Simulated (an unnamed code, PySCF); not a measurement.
Pulling on the C2–H5 bond in CHF3 (SMILES FC(F)F) (multiplicity 1 held, fragments rigid). Energies count from the point at 1.090 Å.
Geometry at that point (charge 0, multiplicity 1):
```xyz
5

F      1.11385    -0.58534    -0.10254
C      0.00642     0.02741     0.33827
F     -1.05857    -0.68586    -0.05316
F     -0.06256     1.24010    -0.22813
H      0.02705     0.11545     1.42478
```

U- levels take the lowest unrestricted solution at each point, which mixes spins at long bonds. Active spaces are followed from a long bond inwards. Levels need not reach the same state.

Correlated levels freeze the cores. Rows in 6-31G* carry no dispersion term and start afresh at each structure (6-31G* with six Cartesian d functions).

Programs: unnamed code (Gaussian orbitals); PySCF for 6-31G* rows. Each number belongs to the level named beside it.

Q: What energy at R = 3.489 Å does FIC-MRCISD+Q on CASSCF(2,2)/cc-pVTZ give?

A: 479 kJ/mol

Q: What energy at R = 3.489 Å does R-HF/6-31G* give?

A: 886 kJ/mol

Q: Give the energy at R = 3.489 Å at the level U-HF/6-31G*.

A: 385 kJ/mol

Doubts at one or more of the structures used: a restricted determinant that unrestricted orbitals would lower (R-HF/6-31G*); a spin-contaminated determinant (U-HF/6-31G*).

The unnamed code is a program for electronic structure.
